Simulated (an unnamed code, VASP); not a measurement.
# InGaSbP in two plane-wave programs, part 2 of 2

Aim: how closely do two programs agree when they are given the same cell, functional and k mesh? Of the first pair: The structure shown is the start of the unnamed-code relaxation below; VASP solves that cell, so the two are compared at the walk's first step.

VASP 6.6.1 and the unnamed code.

So far: The structure; the unnamed code: relaxation, LDA.

**3. VASP: single point, LDA, start cell, pair 1**

Level of this step: LDA; plane waves and PAW (In_d, P, Ga_d, Sb) (VASP).

The same cell, functional (in two slightly different forms), mesh and smearing now go to VASP, with its own data sets.

Lines of VASP's logs that name or quote its potential files are left out.

Input file INCAR:

```
SYSTEM = InGaSbP
PREC = Accurate
ENCUT = 400
EDIFF = 1E-06
NELM = 120
ISMEAR = -1
SIGMA = 0.02
LREAL = .FALSE.
ALGO = Normal
GGA = PW92
NBANDS = 89
LORBIT = 11
LWAVE = .FALSE.
LCHARG = .FALSE.
ISIF = 2
LASPH = .TRUE.
GGA_COMPAT = .FALSE.
KPAR = 4
```

Input file POSCAR:

```
InGaSbP
1.0
    4.3260790000      0.0000000000      0.0000000000
    0.0000000000      4.3260790000      0.0000000000
    0.0000000000      0.0000000000     23.3926000000
In P Ga Sb
4 4 4 4
Direct
    0.0000000000      0.0000000000      0.0000000000
    0.5000000000      0.5000000000      0.1192321503
    0.0000000000      0.0000000000      0.2384643007
    0.5000000000      0.5000000000      0.3576964510
    0.5000000000      0.0000000000      0.0596160752
    0.0000000000      0.5000000000      0.1788482255
    0.5000000000      0.0000000000      0.2980803758
    0.0000000000      0.5000000000      0.4173125262
    0.0000000000      0.0000000000      0.4769286014
    0.5000000000      0.5000000000      0.6076964510
    0.0000000000      0.0000000000      0.7384643007
    0.5000000000      0.5000000000      0.8692321503
    0.5000000000      0.0000000000      0.5423125262
    0.0000000000      0.5000000000      0.6730803758
    0.5000000000      0.0000000000      0.8038482255
    0.0000000000      0.5000000000      0.9346160752
```

Input file KPOINTS:

```
Automatic mesh
0
Gamma
6 6 1
0 0 0
```

Potentials, in the order of the species: In_d, P, Ga_d and Sb (LDA family, release 64).

The run is started by

```
mpirun -np 4 vasp_std
```

Numbers of over 12 decimals in the logs are rounded to 6 here.

The log of the run:

```text
[banner, memory and clock lines left out]
running    4 mpi-ranks, on    1 nodes
 distrk:  each k-point on    1 cores,    4 groups
 distr:  one band on    1 cores,    1 groups

 POSCAR found type information on POSCAR InP GaSb
 POSCAR found :  4 types and      16 ions
|                                                                             |
|               ----> ADVICE to this user running VASP <----                  |
|                                                                             |
|     You enforced a specific xc type in the INCAR file but a different       |
|     [... a line on the potential file left out ...]
|     I HOPE YOU KNOW WHAT YOU ARE DOING!                                     |
|                                                                             |

 LDA part: xc-table for (Slater(with rela. corr.)+PW92), standard interpolation
 POSCAR, INCAR and KPOINTS ok, starting setup
 FFT: planning ... GRIDC
 FFT: planning ... GRID_SOFT
 FFT: planning ... GRID
 WAVECAR not read
 entering main loop
       N       E                     dE             d eps       ncg     rms          rms(c)
DAV:   1     0.135820072436E+04    0.13582E+04   -0.51810E+04  2904   0.166E+03
DAV:   2     0.177508493198E+03   -0.11807E+04   -0.11404E+04  3056   0.485E+02
DAV:   3    -0.544118331287E+02   -0.23192E+03   -0.22050E+03  3303   0.204E+02
DAV:   4    -0.737191752396E+02   -0.19307E+02   -0.18952E+02  3576   0.566E+01
DAV:   5    -0.747283243384E+02   -0.10091E+01   -0.10042E+01  4304   0.136E+01    0.138E+01
DAV:   6    -0.728637615426E+02    0.18646E+01   -0.31747E+00  3903   0.119E+01    0.734E+00
DAV:   7    -0.726669338129E+02    0.19683E+00   -0.23364E+00  4112   0.512E+00    0.270E+00
DAV:   8    -0.726290417356E+02    0.37892E-01   -0.22094E-01  3864   0.275E+00    0.147E+00
DAV:   9    -0.726223934134E+02    0.66483E-02   -0.78693E-02  3744   0.139E+00    0.960E-01
DAV:  10    -0.726219542027E+02    0.43921E-03   -0.13272E-02  3800   0.785E-01    0.295E-01
DAV:  11    -0.726218540474E+02    0.10016E-03   -0.17639E-03  3704   0.327E-01    0.923E-02
DAV:  12    -0.726218854570E+02   -0.31410E-04   -0.57102E-04  3480   0.138E-01    0.441E-02
DAV:  13    -0.726218987177E+02   -0.13261E-04   -0.11572E-04  4488   0.628E-02    0.266E-02
DAV:  14    -0.726218998057E+02   -0.10879E-05   -0.11992E-05  3024   0.343E-02    0.107E-02
DAV:  15    -0.726219003868E+02   -0.58117E-06   -0.78959E-06  2672   0.126E-02
   1 F= -.72621900E+02 E0= -.72621015E+02  d E =-.177061E-02
```

Hardware: 4 MPI ranks of Intel Xeon Platinum 8488C (Sapphire Rapids), shared host.

OUTCAR, selected parts (step 3):

```text
ion  position               nearest neighbor table
   1  0.000  0.000  0.000-   5 2.57   5 2.57  16 2.65  16 2.65
   2  0.500  0.500  0.119-   5 2.57   5 2.57   6 2.57   6 2.57
   3  0.000  0.000  0.238-   7 2.57   7 2.57   6 2.57   6 2.57
   4  0.500  0.500  0.358-   8 2.57   8 2.57   7 2.57   7 2.57
   5  0.500  0.000  0.060-   2 2.57   2 2.57   1 2.57   1 2.57
   6  0.000  0.500  0.179-   2 2.57   2 2.57   3 2.57   3 2.57
   7  0.500  0.000  0.298-   3 2.57   3 2.57   4 2.57   4 2.57
   8  0.000  0.500  0.417-   4 2.57   9 2.57   9 2.57   4 2.57
   9  0.000  0.000  0.477-   8 2.57   8 2.57  13 2.65  13 2.65
  10  0.500  0.500  0.608-  14 2.65  14 2.65  13 2.65  13 2.65
  11  0.000  0.000  0.738-  15 2.65  15 2.65  14 2.65  14 2.65
  12  0.500  0.500  0.869-  15 2.65  15 2.65  16 2.65  16 2.65
  13  0.500  0.000  0.542-   9 2.65  10 2.65  10 2.65   9 2.65
  14  0.000  0.500  0.673-  10 2.65  10 2.65  11 2.65  11 2.65
  15  0.500  0.000  0.804-  11 2.65  11 2.65  12 2.65  12 2.65
  16  0.000  0.500  0.935-   1 2.65   1 2.65  12 2.65  12 2.65

  LATTYP: Found a simple tetragonal cell.
 ALAT       =     4.3260790000
 C/A-ratio  =     5.4073446185

 Subroutine GETGRP returns: Found  4 space group operations
 (whereof  4 operations were pure point group operations)

The static configuration has the point symmetry C_2v.

 Found     16 irreducible k-points:

   k-points           NKPTS =     16   k-points in BZ     NKDIM =     16   number of bands    NBANDS=     89

   dimension x,y,z NGX =    28 NGY =   28 NGZ =  160
   dimension x,y,z NGXF=    56 NGYF=   56 NGZF=  320

   ENCUT  =  400.0 eV  29.40 Ry    5.42 a.u.   7.05  7.05 38.15*2*pi/ulx,y,z

   NELECT =     144.0000    total number of electrons

 k-points in reciprocal lattice and weights: Automatic mesh
   0.00000000  0.00000000  0.00000000       0.028
   0.16666667  0.00000000  0.00000000       0.056
   0.00000000  0.16666667  0.00000000       0.056
   0.33333333  0.00000000  0.00000000       0.056
   0.00000000  0.33333333  0.00000000       0.056
   0.50000000  0.00000000  0.00000000       0.028
   0.00000000  0.50000000  0.00000000       0.028
   0.16666667  0.16666667  0.00000000       0.111
   0.33333333  0.16666667  0.00000000       0.111
[...]
-0.33333333  0.50000000  0.00000000       0.056
   0.50000000  0.50000000  0.00000000       0.028

 average (electrostatic) potential at core
       1 -95.9662       2 -95.8241       3 -95.8026       4 -95.7787       5 -84.6478
       6 -84.5939       7 -84.5814       8 -84.6751       9 -66.6561      10 -66.6888
      11 -66.6977      12 -66.7104      13 -88.4384      14 -88.4843      15 -88.4789
      16 -88.4236

 E-fermi :   4.7317

 k-point     1 :       0.0000    0.0000    0.0000
  band No.  band energies     occupation
    ...
     69       4.0450      2.00000
     70       4.6660      1.92798
     71       4.6764      1.88136
     72       4.7083      1.52681
     73       4.7454      0.67112
     74       5.6821      0.00000
     75       5.7233      0.00000
     76       5.8774      0.00000
     77       5.9338      0.00000
     78       6.0655      0.00000
    ...

 k-point     2 :       0.1667    0.0000    0.0000
  band No.  band energies     occupation
    ...
     68       4.0464      2.00000
     69       4.1263      2.00000
     70       4.2177      2.00000
     71       4.2608      2.00000
     72       4.6017      1.99700
     73       5.6884      0.00000
     74       5.9834      0.00000
     75       6.0099      0.00000
     76       6.1747      0.00000
     77       6.2407      0.00000
    ...

 k-point     3 :       0.0000    0.1667    0.0000
  band No.  band energies     occupation
    ...
     68       4.0235      2.00000
     69       4.1336      2.00000
     70       4.2271      2.00000
     71       4.2490      2.00000
     72       4.5706      1.99936
     73       5.8682      0.00000
     74       5.9676      0.00000
     75       6.0247      0.00000
     76       6.0792      0.00000
     77       6.2420      0.00000
    ...

  Total       -8.3417460     -6.9496802     -3.5166523      0.0000000      0.0000000      0.0000000
  in kB      -30.5281268    -25.4336107    -12.8698247      0.0000000      0.0000000      0.0000000
  external PRESSURE =     -22.9438540 kB  Pullay stress =       0.0000000 kB

  energy-cutoff  :      400.00
  volume of cell :      437.79
      direct lattice vectors                 reciprocal lattice vectors
     4.326079000  0.000000000  0.000000000     0.231156204  0.000000000  0.000000000
     0.000000000  4.326079000  0.000000000     0.000000000  0.231156204  0.000000000
     0.000000000  0.000000000 23.392600000     0.000000000  0.000000000  0.042748562

 POSITION                                       TOTAL-FORCE (eV/Angst)
 -----------------------------------------------------------------------------------
      0.00000      0.00000      0.00000         0.000000      0.000000      1.113031
      2.16304      2.16304      2.78915         0.000000      0.000000      0.052430
      0.00000      0.00000      5.57830         0.000000      0.000000      0.013753
      2.16304      2.16304      8.36745         0.000000      0.000000      0.050433
      2.16304      0.00000      1.39458         0.000000      0.000000      0.079117
      0.00000      2.16304      4.18372         0.000000      0.000000     -0.019915
      2.16304      0.00000      6.97287         0.000000      0.000000     -0.010612
      0.00000      2.16304      9.76203         0.000000      0.000000      0.806665
      0.00000      0.00000     11.15660         0.000000      0.000000     -0.692844
      2.16304      2.16304     14.21560         0.000000      0.000000     -0.027445
      0.00000      0.00000     17.27460         0.000000      0.000000      0.007874
      2.16304      2.16304     20.33360         0.000000      0.000000     -0.012923
      2.16304      0.00000     12.68610         0.000000      0.000000     -0.066873
      0.00000      2.16304     15.74510         0.000000      0.000000     -0.001430
      2.16304      0.00000     18.80410         0.000000      0.000000     -0.011733
      0.00000      2.16304     21.86310         0.000000      0.000000     -1.279531
 -----------------------------------------------------------------------------------
    total drift:                                0.000000      0.000000     -0.000988

  FREE ENERGIE OF THE ION-ELECTRON SYSTEM (eV)
  ---------------------------------------------------
  free  energy   TOTEN  =       -72.6219003868 eV

  energy  without entropy=      -72.6201297729  energy(sigma->0) =      -72.62101508

 total charge
# of ion       s       p       d       tot
------------------------------------------
    1        0.871   0.822   9.885  11.578
    2        0.847   0.738   9.890  11.475
    3        0.847   0.738   9.890  11.474
    4        0.847   0.738   9.889  11.475
    5        1.043   1.454   0.000   2.496
    6        1.042   1.456   0.000   2.498
    7        1.042   1.455   0.000   2.498
    8        1.048   1.411   0.000   2.459
    9        0.909   0.689   9.967  11.565
   10        0.922   0.767   9.962  11.651
   11        0.922   0.767   9.962  11.652
   12        0.921   0.765   9.963  11.649
   13        1.141   1.345   0.028   2.513
   14        1.141   1.341   0.029   2.511
   15        1.140   1.343   0.029   2.512
   16        1.136   1.403   0.029   2.568
--------------------------------------------------
tot         15.820  17.233  79.523 112.575

[... 3 further parts left out ...]
```

The gap is under twice the smearing width, so the edge states are partly filled and the run can't tell a small gap from a semimetal.

**4. Side by side**

Known differences besides the potentials themselves: the data sets hold 184 valence electrons in the unnamed code (on its default PAW (the set named soft_2) files) and 144 in VASP; the cutoff is 420 eV in the unnamed code and 400 eV in VASP; VASP's log shows a relativistic correction to its local exchange, the unnamed code's none. Total energies have different zeros and are not compared.

Forces on 7 of the 16 atoms, those with the largest forces and the largest differences (eV/Å; atoms numbered as in POSCAR):

| atom | unnamed code x, y, z | VASP x, y, z |
| --- | --- | --- |
| In1 | 0.000, 0.000, 1.096 | 0.000, 0.000, 1.113 |
| In2 | 0.000, 0.000, 0.051 | 0.000, 0.000, 0.052 |
| P5 | 0.000, 0.000, 0.077 | 0.000, 0.000, 0.079 |
| P8 | 0.000, 0.000, 0.808 | 0.000, 0.000, 0.807 |
| Ga9 | 0.000, 0.000, -0.680 | 0.000, 0.000, -0.693 |
| Sb13 | 0.000, 0.000, -0.065 | 0.000, 0.000, -0.067 |
| Sb16 | 0.000, 0.000, -1.276 | 0.000, 0.000, -1.280 |

The forces differ by 3.2 meV/Å r.m.s., which is 1.1 % of the r.m.s. force of 0.290 eV/Å (both taken over all components).

**5. The unnamed code: relaxation, LDA**

This run makes the geometry at which the two programs are then compared. The cell compared in this pair holds 429.38 Å³, against 437.79 Å³ for the pair before.

The structure compared here is the end of the unnamed-code relaxation.

This is the run of step 2 again, met here at its other cell.

**6. VASP: single point, LDA, cell relaxed in part, pair 2**

The same cell, functional (in two slightly different forms), mesh and smearing now go to VASP, with its own data sets.

INCAR, as its differences from that of step 3:

```diff
@@ -2,3 +2,3 @@
 PREC = Accurate
-ENCUT = 400
+ENCUT = 500
 EDIFF = 1E-06
```

Input file POSCAR:

```
InGaSbP
1.0
    4.3260792873      0.0000000000      0.0000000000
    0.0000000000      4.3260792873      0.0000000000
    0.0000000000      0.0000000000     22.9433717851
In P Ga Sb
4 4 4 4
Direct
    0.0000000000      0.0000000000      0.0035253302
    0.5000000000      0.5000000000      0.1236020677
    0.0000000000      0.0000000000      0.2430710884
    0.5000000000      0.5000000000      0.3624776799
    0.5000000000      0.0000000000      0.0633708651
    0.0000000000      0.5000000000      0.1831240583
    0.5000000000      0.0000000000      0.3027159419
    0.0000000000      0.5000000000      0.4227809857
    0.0000000000      0.0000000000      0.4740944590
    0.5000000000      0.5000000000      0.6035552243
    0.0000000000      0.0000000000      0.7338529377
    0.5000000000      0.5000000000      0.8643010004
    0.5000000000      0.0000000000      0.5388043720
    0.0000000000      0.5000000000      0.6686804101
    0.5000000000      0.0000000000      0.7988571307
    0.0000000000      0.5000000000      0.9286152594
```

KPOINTS is that of step 3.

The run is started by

```
mpirun -np 4 vasp_std
```

The log of the run:

```text
[banner, memory and clock lines left out]
running    4 mpi-ranks, on    1 nodes
[...]
[... a notice as in an earlier step ...]

 LDA part: xc-table for (Slater(with rela. corr.)+PW92), standard interpolation
 POSCAR, INCAR and KPOINTS ok, starting setup
[...]
entering main loop
       N       E                     dE             d eps       ncg     rms          rms(c)
DAV:   1     0.150608011553E+04    0.15061E+04   -0.58359E+04  2993   0.193E+03
DAV:   2     0.230436461761E+03   -0.12756E+04   -0.12293E+04  2952   0.572E+02
DAV:   3    -0.480611948502E+02   -0.27850E+03   -0.26411E+03  3289   0.228E+02
DAV:   4    -0.737607449251E+02   -0.25700E+02   -0.25227E+02  3578   0.654E+01
[...]
DAV:  13    -0.728709382196E+02   -0.46154E-05   -0.89772E-05  4008   0.589E-02    0.192E-02
DAV:  14    -0.728709383496E+02   -0.13005E-06   -0.12313E-05  3424   0.384E-02    0.102E-02
DAV:  15    -0.728709386933E+02   -0.34369E-06   -0.41064E-06  2688   0.121E-02
   1 F= -.72870939E+02 E0= -.72870138E+02  d E =-.160156E-02
```

From OUTCAR (step 6):

```text
  Total       -5.8157721     -6.5382873      0.1877284      0.0000000      0.0000000      0.0000000
  in kB      -21.7006015    -24.3965487      0.7004780      0.0000000      0.0000000      0.0000000
  external PRESSURE =     -15.1322241 kB  Pullay stress =       0.0000000 kB

 POSITION                                       TOTAL-FORCE (eV/Angst)
 -----------------------------------------------------------------------------------
      0.00000      0.00000      0.08088         0.000000      0.000000      0.001652
      2.16304      2.16304      2.83585         0.000000      0.000000     -0.003551
      0.00000      0.00000      5.57687         0.000000      0.000000     -0.003519
      2.16304      2.16304      8.31646         0.000000      0.000000      0.002283
      2.16304      0.00000      1.45394         0.000000      0.000000      0.006779
      0.00000      2.16304      4.20148         0.000000      0.000000      0.003328
      2.16304      0.00000      6.94532         0.000000      0.000000     -0.000352
      0.00000      2.16304      9.70002         0.000000      0.000000     -0.002998
      0.00000      0.00000     10.87733         0.000000      0.000000     -0.021772
      2.16304      2.16304     13.84759         0.000000      0.000000      0.001090
      0.00000      0.00000     16.83706         0.000000      0.000000     -0.001791
      2.16304      2.16304     19.82998         0.000000      0.000000     -0.007068
      2.16304      0.00000     12.36199         0.000000      0.000000      0.002151
      0.00000      2.16304     15.34178         0.000000      0.000000      0.004150
      2.16304      0.00000     18.32848         0.000000      0.000000      0.004191
      0.00000      2.16304     21.30557         0.000000      0.000000      0.015426
 -----------------------------------------------------------------------------------
    total drift:                                0.000000     -0.000000     -0.000133

  FREE ENERGIE OF THE ION-ELECTRON SYSTEM (eV)
  ---------------------------------------------------
  free  energy   TOTEN  =       -72.8709386933 eV

  energy  without entropy=      -72.8693371331  energy(sigma->0) =      -72.87013791

[... 1 part as in an earlier step ...]

[... 2 further parts left out ...]
[key lines of the parts left out:]
E-fermi :   5.0282
```

The run ends at a pressure of -1.51 GPa, with forces up to 0.022 eV/Å.

**7. Comparison**

What differs besides the data sets and the points named for the pairs above, as far as they apply: the data sets hold 184 valence electrons in the unnamed code (on its default PAW (the set named soft_2) files) and 144 in VASP; the cutoff is 420 eV in the unnamed code and 500 eV in VASP; the unnamed code's pressure holds a Pulay correction, VASP's none. Total energies have different zeros and are not compared.

Both answers:

| quantity | unnamed code | VASP | difference |
| --- | --- | --- | --- |
| pressure (GPa) | -1.59 | -1.51 | -0.08 |

The largest component of a force difference here is 15 meV/Å.

**8. Summary of results**

| Property | Result |
| --- | --- |
| r.m.s. force difference (single point, LDA, start cell, pair 1) | 1.1 % of the r.m.s. force |
| difference in pressure (single point, LDA, cell relaxed in part, pair 2) | -0.078 GPa |

**Reading.** The r.m.s. force difference is 1.1 % of the r.m.s. force (single point, LDA, start cell, pair 1), within the 3 % picked in this series as the mark of a large difference. The data sets hold unlike numbers of valence electrons (184 in the unnamed code and 144 in VASP), so part of the differences may come from the potentials. How closely two codes agree says nothing of how well the functional describes the real material.

[Lines on the potential files, build, host, timing and source positions are cut from VASP's logs without a mark.]

[Logs are printed without paths, hosts, clocks, repeated set-up lines and the standing remarks that a program may print on its own settings, such as how far it seeks lower states.]

[Hosts, paths, dates, database ids (printed as entryN), source tags and the programs' standing remarks are cut or masked in the printed files.]

[VASP runs that did not converge can be left out without a line of their own.]
